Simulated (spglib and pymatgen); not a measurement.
# HAuO$_{2}$: a form to analyse

```yaml
crystal:
  lattice:
    - [3.10278, 0.00000, 0.00000]
    - [0.00000, 7.35293, 0.00000]
    - [0.00000, 0.00000, 4.57645]
  atoms:
    - { symbol: H, position: [0.00000, 0.25479, 0.32114] }
    - { symbol: H, position: [0.50000, 0.74521, 0.82114] }
    - { symbol: Au, position: [0.50000, 0.24309, 0.78933] }
    - { symbol: Au, position: [0.00000, 0.75691, 0.28933] }
    - { symbol: O, position: [0.50000, 0.83249, 0.54762] }
    - { symbol: O, position: [0.00000, 0.16751, 0.04762] }
    - { symbol: O, position: [0.50000, 0.67433, 0.02829] }
    - { symbol: O, position: [0.00000, 0.32567, 0.52829] }
```

Compute the reciprocal basis b1, b2, b3 (a_i·b_j = 2π δ_ij).

rows in 1/Å:
```
2.0250  0.0000  0.0000
0.0000  0.8545  0.0000
0.0000  0.0000  1.3729
```

Zone volume 2.376 Å⁻³.

Reduce the Γ-centred 8×4×6 Monkhorst–Pack mesh by symmetry and time reversal: how many points are left?

60 of 192.

Structure: Materials Project mp-996985, relaxed with DFT. Analysis: spglib and pymatgen, 0.01 Å.
